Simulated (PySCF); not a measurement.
Gas-phase reaction: 2 AlH2Cl + 2 NH2 + Cl2 = 2 AlCl2NH2 + 4 H

Computed with PySCF and rigid-rotor harmonic-oscillator thermochemistry at 1 bar. † marks an energy on the PBE0/def2-TZVP geometry and frequencies; other levels use their own. MP2 and CCSD(T) freeze the core. Open shells (unrestricted): NH2 (multiplicity 2), H (multiplicity 2); the rest are closed-shell singlets. B3LYP is the form with VWN-RPA correlation. AlH2Cl, AlCl2NH2: computed as isolated molecules; such fragments, hydroxides, amides, oligomers or adducts are transient or little studied in the gas. MP2 isn't extrapolated to the basis-set limit. CCSD(T) isn't extrapolated to the basis-set limit.

```
level               ΔH°(298 K), kJ
------------------  --------------
B3LYP/def2-TZVP†              -181
BLYP/def2-TZVP†               -167
CCSD(T)/def2-SVP†             -255
HF/def2-TZVP†                 -274
M06-2X/def2-TZVP†              ___
MP2/def2-SVP†                  ___
PBE/def2-SVP                   ___
PBE0/def2-QZVP†                ___
r2SCAN/def2-TZVP†             -247
ωB97M-V/def2-TZVP†            -247
```

Task: Complete the blanks.

Result: 
- M06-2X/def2-TZVP†, ΔH°(298 K), kJ: -292
- MP2/def2-SVP†, ΔH°(298 K), kJ: -371
- PBE/def2-SVP, ΔH°(298 K), kJ: -274
- PBE0/def2-QZVP†, ΔH°(298 K), kJ: -246
